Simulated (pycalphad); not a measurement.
Effect of Zr content in Al-Zr

Source of the numbers: pycalphad with the COST 507 light-alloy database (1999); pressure 1 atm. The database dates from 1999; later assessments differ in places, in temperatures and in the compounds included. Amounts are mole fractions of atoms.

### Question
One of these alloys has its liquidus at 2054 K, its solidus at 1924 K, and holds hcp 0.84, ALZR3 0.16 at 650 K. Which?
A. Al-23.52Zr (at.%)
B. Al-94.1Zr (at.%)
C. Al-47.05Zr (at.%)

### Answer
B, Al-94.1Zr (at.%). The others: Al-23.52Zr (at.%), liquidus 1891, solidus 934; Al-47.05Zr (at.%), liquidus 1837, solidus 1765

Database names, with the compositions (at.%) that they take in these runs: ALZR3: Zr 75 Al 25.
